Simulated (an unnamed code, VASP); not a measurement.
# SiSn2: VASP beside the unnamed code, part 2 of 2

One calculation is typed for both programs; each brings its own data sets. How far apart do they land? The cell is generated by rule, not measured, and may not be a known phase. The cell is taken from a series of runs on this material, whose earlier steps may have relaxed, scaled, displaced or heated it; both programs get it as it stands.

VASP 6.6.1 and the unnamed code.

So far. Step 2 (unnamed code: single point, PBEsol, pair 1): The run ends at a pressure of -0.81 GPa, with forces up to 1.2 eV/Å. Step 3 (VASP: single point, PBEsol, pair 1): The run ends at a pressure of -0.90 GPa, with forces up to 1.2 eV/Å.

The structure was built from a prototype and need not be the compound's stable phase.

**5. The unnamed code: single point, PBEsol, pair 2**

Level of this step: the unnamed code beside VASP: Kohn-Sham DFT, plane waves, PBEsol (unnamed code).

With cell and atoms fixed, the geometry can't cause a difference; cores, projectors, grids and the points listed under the comparison can.

The cell is taken from a series of runs on this material, whose earlier steps may have relaxed, scaled, displaced or heated it; both programs get it as it stands.

The input, input.yaml:

```yaml
crystal:
  lattice:
    - [-5.7670116997, 0.0, 0.0]
    - [0.0, -5.7670116997, -5.7670116997]
    - [0.0, -5.7670116997, 5.7670116997]
  atoms:
    - { symbol: Si, position: [0.0, -0.0159355407, -0.0159355407] }
    - { symbol: Si, position: [0.0, 0.5159355407, 0.5159355407] }
    - { symbol: Si, position: [0.5, -0.0159355407, 0.5159355407] }
    - { symbol: Si, position: [0.5, 0.5159355407, -0.0159355407] }
    - { symbol: Sn, position: [0.75, 0.25, 0.4448244484] }
    - { symbol: Sn, position: [0.75, 0.75, 0.0551755516] }
    - { symbol: Sn, position: [0.25, 0.0551755516, 0.25] }
    - { symbol: Sn, position: [0.25, 0.4448244484, 0.75] }
    - { symbol: Sn, position: [0.25, 0.0551755516, 0.75] }
    - { symbol: Sn, position: [0.25, 0.4448244484, 0.25] }
    - { symbol: Sn, position: [0.75, 0.75, 0.4448244484] }
    - { symbol: Sn, position: [0.75, 0.25, 0.0551755516] }
kpoints:
  mp_grid: { grid: [6, 6, 6] }
hamiltonian:
  xc: pbesol
scf:
  occupations: { method: methfessel_paxton, width: 0.2 }
output:
  forces: true
  stress: true
  eigenvalues: true
```

The run is started by

```sh
$ dft run input.yaml --threads 8 --pin off --max-ram 14336MiB --backend cpu --events-out ev --progress --plain --runs-dir out
```

Numbers of over 12 decimals in the logs are rounded to 6 here.

Log:

```text
[...]
Crystal: 12 atoms, lattice volume = 383.603 Å³
Basis set: ecut = 420 eV, 7467 PW (Γ), exchange–correlation on 80×120×120 points (8 copies of the dense FFT grid, shifted against one another)
Bands: 77, of which v1, the nominal top of the filled ones, is band 64 counted from 1 (63 counted from 0)
Symmetry: 8 space group operations
[...]
k-point 0: bands = [... 60 lower, 4.8490, 4.8490, 5.9561, 6.3442, 7.4862, 7.4862, 7.4998, 7.6448, ... 9 higher]
  k-point 1: bands = [... 60 lower, 4.9366, 5.1216, 6.0296, 6.0966, 7.0160, 7.0435, 7.5109, 7.5478, ... 9 higher]
  k-point 2: bands = [... 60 lower, 5.1381, 5.5577, 5.5935, 6.0137, 6.3492, 6.8920, 7.3775, 7.3899, ... 9 higher]
  k-point 39: bands = [... 60 lower, 4.9925, 5.1712, 5.1712, 5.5654, 6.7193, 7.8876, 7.8876, 8.3891, ... 9 higher]
[key lines of the parts left out:]
SCF converged after 7 iterations
Free energy (F): -50076.890483 eV
Fermi energy:    6.424291 eV
P = ⅓ Tr σ = -1.1321 GPa (-11.321 kbar)
```

Elapsed: 15 s, on 8 threads of Arm Neoverse V2, shared host; peak memory 1.8 GiB.

The run ends at a pressure of -1.13 GPa, with forces up to 1.3 eV/Å.

**6. VASP: single point, PBEsol, pair 2**

The same cell, functional, mesh and smearing now go to VASP, with its own data sets.

The input, INCAR:

```
SYSTEM = SiSn2
PREC = Accurate
ENCUT = 500
EDIFF = 1E-06
NELM = 120
ISMEAR = 1
SIGMA = 0.2
LREAL = .FALSE.
ALGO = Normal
GGA = PS
NBANDS = 79
LORBIT = 11
LWAVE = .FALSE.
LCHARG = .FALSE.
ISIF = 2
LASPH = .TRUE.
GGA_COMPAT = .FALSE.
KPAR = 2
```

The input, POSCAR:

```
SiSn2
1.0
   -5.7670116997      0.0000000000      0.0000000000
    0.0000000000     -5.7670116997     -5.7670116997
    0.0000000000     -5.7670116997      5.7670116997
Si Sn
4 8
Direct
    0.0000000000      0.9840644593      0.9840644593
    0.0000000000      0.5159355407      0.5159355407
    0.5000000000      0.9840644593      0.5159355407
    0.5000000000      0.5159355407      0.9840644593
    0.7500000000      0.2500000000      0.4448244484
    0.7500000000      0.7500000000      0.0551755516
    0.2500000000      0.0551755516      0.2500000000
    0.2500000000      0.4448244484      0.7500000000
    0.2500000000      0.0551755516      0.7500000000
    0.2500000000      0.4448244484      0.2500000000
    0.7500000000      0.7500000000      0.4448244484
    0.7500000000      0.2500000000      0.0551755516
```

The input, KPOINTS:

```
Automatic mesh
0
Gamma
6 6 6
0 0 0
```

PAW data sets: Si and Sn_d (PBE family, release 64).

The run is started by

```sh
$ mpirun -np 2 vasp_std
```

Log:

```text
[banner, memory and clock lines left out]
running    2 mpi-ranks, on    1 nodes
[...]
[... a notice as in an earlier step ...]

 LDA part: xc-table for (Slater+PW92), standard interpolation
 POSCAR, INCAR and KPOINTS ok, starting setup
[...]
entering main loop
       N       E                     dE             d eps       ncg     rms          rms(c)
DAV:   1     0.140122379366E+04    0.14012E+04   -0.57642E+04  6642   0.205E+03
DAV:   2     0.190386056840E+03   -0.12108E+04   -0.11807E+04  6320   0.604E+02
DAV:   3    -0.336194216479E+02   -0.22401E+03   -0.21410E+03  6887   0.215E+02
DAV:   4    -0.503455363594E+02   -0.16726E+02   -0.16248E+02  7320   0.616E+01
[...]
DAV:  12    -0.497552315380E+02    0.29391E-04   -0.13378E-04  7217   0.897E-02    0.189E-02
DAV:  13    -0.497552325527E+02   -0.10147E-05   -0.33364E-05  7378   0.234E-02    0.624E-03
DAV:  14    -0.497552331310E+02   -0.57828E-06   -0.32956E-06  5521   0.113E-02
   1 F= -.49755233E+02 E0= -.49756258E+02  d E =0.307385E-02
```

Hardware: 2 MPI ranks of AMD EPYC 9R45 (Zen 5), shared host.

From OUTCAR (step 6):

```text
  Total       -1.6609767     -3.5045557     -3.5045557     -0.0000000      0.0000000      0.0000000
  in kB       -6.9373182    -14.6373029    -14.6373029     -0.0000000      0.0000000      0.0000000
  external PRESSURE =     -12.0706413 kB  Pullay stress =       0.0000000 kB

 POSITION                                       TOTAL-FORCE (eV/Angst)
 -----------------------------------------------------------------------------------
      0.00000    -11.35022      0.00000         0.000000     -0.447583     -0.000000
      0.00000     -5.95081      0.00000         0.000000      0.447583     -0.000000
     -2.88351     -8.65052     -2.69970        -0.000000      0.000000     -0.447583
     -2.88351     -8.65052      2.69970        -0.000000      0.000000      0.447583
     -4.32526     -4.00706      1.12355         0.000000      0.398706     -0.398706
     -4.32526     -4.64346     -4.00706         0.000000     -0.902129      0.902129
     -1.44175     -1.75995      1.12355         0.000000     -0.398706     -0.398706
     -1.44175     -6.89057      1.75995         0.000000      0.902129      0.902129
     -1.44175     -4.64346      4.00706         0.000000     -0.902129     -0.902129
     -1.44175     -4.00706     -1.12355         0.000000      0.398706      0.398706
     -4.32526     -6.89057     -1.75995         0.000000      0.902129     -0.902129
     -4.32526     -1.75995     -1.12355         0.000000     -0.398706      0.398706
 -----------------------------------------------------------------------------------
    total drift:                                0.000000     -0.000000     -0.000000

  FREE ENERGIE OF THE ION-ELECTRON SYSTEM (eV)
  ---------------------------------------------------
  free  energy   TOTEN  =       -49.7552331310 eV

  energy  without entropy=      -49.7583069818  energy(sigma->0) =      -49.75625775

[... 2 parts as in an earlier step ...]

[... 1 further part left out ...]
[key lines of the parts left out:]
E-fermi :   4.7771
```

The run ends at a pressure of -1.21 GPa, with forces up to 1.3 eV/Å.

**7. Differences**

Compared:

| quantity | unnamed code | VASP | difference |
| --- | --- | --- | --- |
| pressure (GPa) | -1.13 | -1.21 | +0.07 |

Forces on 7 of the 12 atoms, those with the largest forces and the largest differences (eV/Å; atoms numbered as in POSCAR):

| atom | unnamed code x, y, z | VASP x, y, z |
| --- | --- | --- |
| Sn6 | 0.000, -0.907, 0.907 | 0.000, -0.902, 0.902 |
| Sn7 | 0.000, -0.400, -0.400 | 0.000, -0.399, -0.399 |
| Sn8 | 0.000, 0.907, 0.907 | 0.000, 0.902, 0.902 |
| Sn9 | 0.000, -0.907, -0.907 | 0.000, -0.902, -0.902 |
| Sn10 | 0.000, 0.400, 0.400 | 0.000, 0.399, 0.399 |
| Sn11 | 0.000, 0.907, -0.907 | 0.000, 0.902, -0.902 |
| Sn12 | 0.000, -0.400, 0.400 | 0.000, -0.399, 0.399 |

The forces differ by 3.0 meV/Å r.m.s., which is 0.6 % of the r.m.s. force of 0.488 eV/Å (both taken over all components).

**8. VASP: single point, PBEsol, pair 3**

With cell and atoms fixed, the geometry can't cause a difference; cores, projectors, grids and the points listed under the comparison can.

INCAR is that of step 6.

The input, POSCAR:

```
SiSn2
1.0
   -5.7670116997      0.0000000000      0.0000000000
    0.0000000000     -5.7670116997     -5.7670116997
    0.0000000000     -5.7670116997      5.7670116997
Si Sn
4 8
Direct
    0.0000000000      0.9787526125      0.9787526125
    0.0000000000      0.5212473875      0.5212473875
    0.5000000000      0.9787526125      0.5212473875
    0.5000000000      0.5212473875      0.9787526125
    0.7500000000      0.2500000000      0.4264325979
    0.7500000000      0.7500000000      0.0735674021
    0.2500000000      0.0735674021      0.2500000000
    0.2500000000      0.4264325979      0.7500000000
    0.2500000000      0.0735674021      0.7500000000
    0.2500000000      0.4264325979      0.2500000000
    0.7500000000      0.7500000000      0.4264325979
    0.7500000000      0.2500000000      0.0735674021
```

KPOINTS is that of step 6.

The run is started by

```sh
$ mpirun -np 2 vasp_std
```

Log:

```text
[... set-up lines as in an earlier step ...]
 entering main loop
       N       E                     dE             d eps       ncg     rms          rms(c)
DAV:   1     0.140025799530E+04    0.14003E+04   -0.57700E+04  6724   0.205E+03
DAV:   2     0.190141246501E+03   -0.12101E+04   -0.11781E+04  6320   0.611E+02
DAV:   3    -0.344313146590E+02   -0.22457E+03   -0.21558E+03  6912   0.215E+02
DAV:   4    -0.507735055222E+02   -0.16342E+02   -0.15943E+02  7376   0.617E+01
[...]
DAV:  12    -0.502617608874E+02    0.31070E-04   -0.13073E-04  7265   0.899E-02    0.172E-02
DAV:  13    -0.502617671977E+02   -0.63103E-05   -0.42125E-05  7106   0.246E-02    0.701E-03
DAV:  14    -0.502617681279E+02   -0.93025E-06   -0.31494E-06  5534   0.103E-02
   1 F= -.50261768E+02 E0= -.50265269E+02  d E =0.105037E-01
```

OUTCAR, selected parts (step 8):

```text
  Total       -3.1802793     -1.7321280     -1.7321280      0.0000000      0.0000000      0.0000000
  in kB      -13.2829136     -7.2344926     -7.2344926      0.0000000      0.0000000      0.0000000
  external PRESSURE =      -9.2506330 kB  Pullay stress =       0.0000000 kB

 POSITION                                       TOTAL-FORCE (eV/Angst)
 -----------------------------------------------------------------------------------
      0.00000    -11.28896      0.00000         0.000000     -0.871089      0.000000
      0.00000     -6.01208      0.00000         0.000000      0.871089      0.000000
     -2.88351     -8.65052     -2.63844        -0.000000      0.000000     -0.871089
     -2.88351     -8.65052      2.63844        -0.000000      0.000000      0.871089
     -4.32526     -3.90099      1.01749         0.000000     -0.338210      0.338210
     -4.32526     -4.74952     -3.90099        -0.000000     -0.370265      0.370265
     -1.44175     -1.86602      1.01749         0.000000      0.338210      0.338210
     -1.44175     -6.78450      1.86602        -0.000000      0.370265      0.370265
     -1.44175     -4.74952      3.90099         0.000000     -0.370265     -0.370265
     -1.44175     -3.90099     -1.01749         0.000000     -0.338210     -0.338210
     -4.32526     -6.78450     -1.86602         0.000000      0.370265     -0.370265
     -4.32526     -1.86602     -1.01749        -0.000000      0.338210     -0.338210
 -----------------------------------------------------------------------------------
    total drift:                               -0.000000     -0.000000     -0.000000

  FREE ENERGIE OF THE ION-ELECTRON SYSTEM (eV)
  ---------------------------------------------------
  free  energy   TOTEN  =       -50.2617681279 eV

  energy  without entropy=      -50.2722718738  energy(sigma->0) =      -50.26526938

[... 2 parts as in an earlier step ...]

[... 1 further part left out ...]
[key lines of the parts left out:]
E-fermi :   4.7733
```

The run ends at a pressure of -0.93 GPa, with forces up to 0.87 eV/Å.

**9. The unnamed code: single point, PBEsol, pair 3**

The same cell, functional, mesh and smearing now go to the unnamed code, which takes its cutoff from its data sets.

The cell is taken from a series of runs on this material, whose earlier steps may have relaxed, scaled, displaced or heated it; both programs get it as it stands.

The input, input.yaml:

```yaml
crystal:
  lattice:
    - [-5.7670116997, 0.0, 0.0]
    - [0.0, -5.7670116997, -5.7670116997]
    - [0.0, -5.7670116997, 5.7670116997]
  atoms:
    - { symbol: Si, position: [0.0, -0.0212473875, -0.0212473875] }
    - { symbol: Si, position: [0.0, 0.5212473875, 0.5212473875] }
    - { symbol: Si, position: [0.5, -0.0212473875, 0.5212473875] }
    - { symbol: Si, position: [0.5, 0.5212473875, -0.0212473875] }
    - { symbol: Sn, position: [0.75, 0.25, 0.4264325979] }
    - { symbol: Sn, position: [0.75, 0.75, 0.0735674021] }
    - { symbol: Sn, position: [0.25, 0.0735674021, 0.25] }
    - { symbol: Sn, position: [0.25, 0.4264325979, 0.75] }
    - { symbol: Sn, position: [0.25, 0.0735674021, 0.75] }
    - { symbol: Sn, position: [0.25, 0.4264325979, 0.25] }
    - { symbol: Sn, position: [0.75, 0.75, 0.4264325979] }
    - { symbol: Sn, position: [0.75, 0.25, 0.0735674021] }
kpoints:
  mp_grid: { grid: [6, 6, 6] }
hamiltonian:
  xc: pbesol
scf:
  occupations: { method: methfessel_paxton, width: 0.2 }
output:
  forces: true
  stress: true
  eigenvalues: true
```

The run is started by

```sh
$ dft run input.yaml --threads 8 --pin off --max-ram 14336MiB --backend cpu --events-out ev --progress --plain --runs-dir out
```

Log:

```text
[...]
Crystal: 12 atoms, lattice volume = 383.603 Å³
Basis set: ecut = 420 eV, 7467 PW (Γ), exchange–correlation on 80×120×120 points (8 copies of the dense FFT grid, shifted against one another)
Bands: 77, of which v1, the nominal top of the filled ones, is band 64 counted from 1 (63 counted from 0)
Symmetry: 8 space group operations
[...]
k-point 0: bands = [... 60 lower, 4.9129, 4.9129, 5.6497, 6.3356, 7.2947, 7.2947, 7.3134, 7.6617, ... 9 higher]
  k-point 1: bands = [... 60 lower, 4.9356, 5.2026, 5.4546, 6.4234, 6.9507, 7.0807, 7.3524, 7.5612, ... 9 higher]
  k-point 2: bands = [... 60 lower, 4.7713, 5.3598, 5.7092, 6.1015, 6.3018, 7.1603, 7.2997, 7.4059, ... 9 higher]
  k-point 39: bands = [... 60 lower, 5.0700, 5.2486, 5.2486, 5.6570, 6.5669, 7.7802, 7.7802, 8.2280, ... 9 higher]
[key lines of the parts left out:]
SCF converged after 7 iterations
Free energy (F): -50077.399804 eV
Fermi energy:    6.419591 eV
P = ⅓ Tr σ = -0.8605 GPa (-8.605 kbar)
```

Wall time 15 s (8 threads of Arm Neoverse V2, shared host); peak memory 1.8 GiB.

The run ends at a pressure of -0.86 GPa, with forces up to 0.88 eV/Å.

**10. Comparison**

Both answers:

| quantity | unnamed code | VASP | difference |
| --- | --- | --- | --- |
| pressure (GPa) | -0.86 | -0.93 | +0.06 |

Forces on 7 of the 12 atoms, those with the largest forces and the largest differences (eV/Å; atoms numbered as in POSCAR):

| atom | unnamed code x, y, z | VASP x, y, z |
| --- | --- | --- |
| Si1 | 0.000, -0.876, 0.000 | 0.000, -0.871, 0.000 |
| Si2 | 0.000, 0.876, 0.000 | 0.000, 0.871, 0.000 |
| Si3 | 0.000, 0.000, -0.876 | 0.000, 0.000, -0.871 |
| Si4 | 0.000, 0.000, 0.876 | 0.000, 0.000, 0.871 |
| Sn6 | 0.000, -0.374, 0.374 | 0.000, -0.370, 0.370 |
| Sn9 | 0.000, -0.374, -0.374 | 0.000, -0.370, -0.370 |
| Sn11 | 0.000, 0.374, -0.374 | 0.000, 0.370, -0.370 |

The forces differ by 2.4 meV/Å r.m.s., which is 0.7 % of the r.m.s. force of 0.374 eV/Å (both taken over all components).

**11. What came out**

```yaml
r_m_s_force_difference_single_point_pbesol_pair_1: 0.52 % of the r.m.s. force
r_m_s_force_difference_single_point_pbesol_pair_2: 0.61 % of the r.m.s. force
r_m_s_force_difference_single_point_pbesol_pair_3: 0.65 % of the r.m.s. force
```

**Reading.** The r.m.s. force difference is 0.65 % of the r.m.s. force (single point, PBEsol, pair 3), within the 3 % picked in this series as the mark of a large difference. 1 further pair of this series is not shown here. Such differences can come from data sets, numerical settings and the points named under the comparisons, not from the functional's error against experiment.

[Lines on the potential files, build, host, timing and source positions are cut from VASP's logs without a mark.]

[Logs are printed without paths, hosts, clocks, repeated set-up lines and the standing remarks that a program may print on its own settings, such as how far it seeks lower states.]

[Hosts, paths, dates, database ids (printed as entryN), source tags and the programs' standing remarks are cut or masked in the printed files.]

[VASP runs that did not converge can be left out without a line of their own.]
